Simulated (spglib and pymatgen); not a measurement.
An unreduced description of a crystal follows.

```
Ti3Ga
1.0
    4.15068     5.84431     1.51357
   -8.74110    -0.94223    -4.44149
    3.31915    -0.76965     4.55317
Ga Ti
2 6
Cartesian
 -3.16643   1.62196  -1.37212
 -0.88840   4.00225   0.92098
  1.81785   4.87099   0.82892
  2.86850   1.69547   3.16148
 -2.57760   4.37058  -1.33683
 -1.47723   1.25363   0.88569
  1.16976   2.08937   0.83117
  3.51659   4.47708   3.15923
```

Problem. Determine the space group and list the independent atoms.

Solution. Hexagonal, point group 6/mmm, Pearson symbol hP8; the primitive cell holds 8 atoms. Sites, in one of the equivalent choices of origin:

Space group P6₃/mmc (No. 194); a = b = 5.6869 Å, c = 4.6189 Å, α = β = 90.00°, γ = 120.00°

```csv
atom,site,symmetry,x,y,z
Ti,6h,mm2,0.3412,0.1706,0.2500
Ga,2c,-6m2,0.3333,0.6667,0.2500
```

The structure is the DFT-relaxed one (GGA, GGA+U or r2SCAN) of Materials Project entry mp-30672. Worked out with spglib and pymatgen to 0.01 Å.
